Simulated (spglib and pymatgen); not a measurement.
```yaml
crystal:
  lattice:
    - [9.49069, 0.00000, 0.00000]
    - [0.00000, 9.49069, 0.00000]
    - [0.00000, 0.00000, 2.94725]
  atoms:
    - { symbol: Mg, position: [0.32323, 0.82323, 0.00000] }
    - { symbol: Mg, position: [0.67677, 0.17677, 0.00000] }
    - { symbol: Mg, position: [0.17677, 0.32323, 0.00000] }
    - { symbol: Mg, position: [0.82323, 0.67677, 0.00000] }
    - { symbol: Zn, position: [0.50000, 0.50000, 0.00000] }
    - { symbol: Zn, position: [0.00000, 0.00000, 0.00000] }
    - { symbol: B, position: [0.12690, 0.62690, 0.00000] }
    - { symbol: B, position: [0.87310, 0.37310, 0.00000] }
    - { symbol: B, position: [0.37310, 0.12690, 0.00000] }
    - { symbol: B, position: [0.62690, 0.87310, 0.00000] }
    - { symbol: Ir, position: [0.57054, 0.71563, 0.50000] }
    - { symbol: Ir, position: [0.42946, 0.28437, 0.50000] }
    - { symbol: Ir, position: [0.28437, 0.57054, 0.50000] }
    - { symbol: Ir, position: [0.71563, 0.42946, 0.50000] }
    - { symbol: Ir, position: [0.07054, 0.78437, 0.50000] }
    - { symbol: Ir, position: [0.92946, 0.21563, 0.50000] }
    - { symbol: Ir, position: [0.78437, 0.92946, 0.50000] }
    - { symbol: Ir, position: [0.21563, 0.07054, 0.50000] }
    - { symbol: Ir, position: [0.00000, 0.50000, 0.50000] }
    - { symbol: Ir, position: [0.50000, 0.00000, 0.50000] }
```

Q: Find the space group, the conventional cell and the occupied Wyckoff positions.

A: Tetragonal, point group 4/mmm, Pearson symbol tP20; the primitive cell holds 20 atoms. Sites, in one of the equivalent choices of origin:

Space group P4/mbm (No. 127); a = 9.4907 Å, b = 9.4907 Å, c = 2.9472 Å, α = 90.00°, β = 90.00°, γ = 90.00°

```
atom  site  symmetry       x       y       z
----  ----  --------  ------  ------  ------
Mg      4g      m.2m  0.1768  0.3232  0.0000
Zn      2a     4/m..  0.0000  0.0000  0.0000
B       4g      m.2m  0.3731  0.1269  0.0000
Ir      8j       m..  0.2156  0.0705  0.5000
Ir      2c      m.mm  0.0000  0.5000  0.5000
```

Structure: Materials Project mp-865031, relaxed with DFT. By spglib and pymatgen, symprec 0.01 Å.
